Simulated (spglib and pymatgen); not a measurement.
Space group F-43m (No. 216); a = 7.038 Å, b = 7.038 Å, c = 7.038 Å, α = 90.00°, β = 90.00°, γ = 90.00°

| atom | site | symmetry | x | y | z |
|---|---|---|---|---|---|
| Er | 4a | -43m | 0.0000 | 0.0000 | 0.0000 |
| Cu | 16e | .3m | 0.3758 | 0.3758 | 0.3758 |
| Ag | 4d | -43m | 0.7500 | 0.7500 | 0.7500 |

Q: How many optical modes are there at Γ, of which symmetry, and which show in IR and Raman spectra?

A: Point group -43m, 6 atoms in the primitive cell, 18 modes. Γ = A1 + E + T1 + 4T2. Acoustic: T2. IR active: 3T2. Raman active: A1 + E + 3T2. Silent: T1. (Labels as in phonopy's character tables, standard setting.)

Coordinates from mp-1077498 of the Materials Project (computed, not measured). Analysis: spglib and pymatgen, 0.01 Å.
